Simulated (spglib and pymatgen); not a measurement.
**YbAlCu: one structure**

```xyz
9
Lattice="7.0909 0.0000 0.0000 -3.5454 6.1409 0.0000 0.0000 0.0000 3.9820" Properties=species:S:1:pos:R:3 pbc="T T T"
Yb     2.9527     0.0000     1.9910
Yb     2.0691     3.5838     1.9910
Yb    -1.4764     2.5571     1.9910
Al     5.4239     0.0000     0.0000
Al     0.8335     1.4437     0.0000
Al    -2.7119     4.6972     0.0000
Cu     0.0000     4.0939     0.0000
Cu     3.5454     2.0470     0.0000
Cu     0.0000     0.0000     1.9910
```

Q: Reduce this cell to its standard setting and name the space group.

A: Hexagonal, point group -6m2, Pearson symbol hP9; the primitive cell holds 9 atoms. Sites, in one of the equivalent choices of origin:

Space group P-62m (No. 189); a = b = 7.0909 Å, c = 3.9820 Å, α = β = 90.00°, γ = 120.00°

```json
[
 {"atom": "Yb", "site": "3g", "symmetry": "m2m", "x": "0.5836", "y": "0.5836", "z": "0.5000"},
 {"atom": "Al", "site": "3f", "symmetry": "m2m", "x": "0.2351", "y": "0.2351", "z": "0.0000"},
 {"atom": "Cu", "site": "2c", "symmetry": "-6..", "x": "0.3333", "y": "0.6667", "z": "0.0000"},
 {"atom": "Cu", "site": "1b", "symmetry": "-62m", "x": "0.0000", "y": "0.0000", "z": "0.5000"}
]
```

Coordinates from mp-1078543 of the Materials Project (computed, not measured). Worked out with spglib and pymatgen to 0.01 Å.
